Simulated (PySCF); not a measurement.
Gas-phase reaction: TeF₄ + 2 BrF → TeF₆ + Br₂

Energies from PySCF, thermal terms from the rigid-rotor harmonic-oscillator model, ideal gas at 1 bar. † marks an energy on the PBE0/def2-TZVP geometry and frequencies; other levels use their own. MP2 and CCSD(T) freeze the core. All species are closed-shell singlets. Te: scalar-relativistic def2 core potential, no spin-orbit coupling. Br: all electrons, no relativistic terms. MP2 isn't extrapolated to the basis-set limit; its ΔH°(298 K) is -286.3 kJ in def2-SVP and -299.5 kJ in def2-TZVPP. CCSD(T) isn't extrapolated to the basis-set limit. The harmonic model lacks anharmonicity and excited electronic states, which grow with temperature; levels with a mode under 35 cm⁻¹ are left out.

| level | ΔE electronic, kJ | ΔH°(298 K), kJ | ΔS°(298 K), J/K | ΔG°(2000 K), kJ |
|---|---|---|---|---|
| BLYP/def2-TZVP† | -194 | -187 | -203 | 202 |
| CCSD(T)/def2-SVP† | -259 | -252 | -203 | 137 |
| MP2/def2-SVP† | -294 | -286 | -203 | 102 |
| PBE0/def2-QZVP† | -287 | -279 | -203 | 109 |
| PBE0/def2-TZVP | -283 | -275 | -203 | 113 |
| LDA/def2-TZVP† | -293 | -286 | -203 | 103 |
ΔH° is lowest at MP2/def2-SVP† and highest at BLYP/def2-TZVP†. No reference value is set beside these.
